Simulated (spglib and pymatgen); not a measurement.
# NaTi2BiO6 in C2/m

Space group C2/m (No. 12); a = 10.7956 Å, b = 5.4926 Å, c = 5.6375 Å, α = γ = 90.00°, β = 112.09°

| atom | site | symmetry | x | y | z |
|---|---|---|---|---|---|
| Na | 2d | 2/m | 0.0000 | 0.5000 | 0.5000 |
| Ti | 4i | m | 0.2316 | 0.0000 | 0.6003 |
| Bi | 2a | 2/m | 0.0000 | 0.0000 | 0.0000 |
| O | 4i | m | 0.3232 | 0.5000 | 0.1467 |
| O | 8j | 1 | 0.1279 | 0.2495 | 0.3509 |

### Question
How many optical modes are there at Γ, of which symmetry, and which show in IR and Raman spectra?

### Answer
Point group 2/m, 10 atoms in the primitive cell, 30 modes. Γ = 7Ag + 5Bg + 7Au + 11Bu. Acoustic: Au + 2Bu. IR active: 6Au + 9Bu. Raman active: 7Ag + 5Bg. Silent: none. (Labels as in phonopy's character tables, standard setting.)

Coordinates from mp-1094149 of the Materials Project (computed, not measured). Analysis: spglib and pymatgen, 0.01 Å.
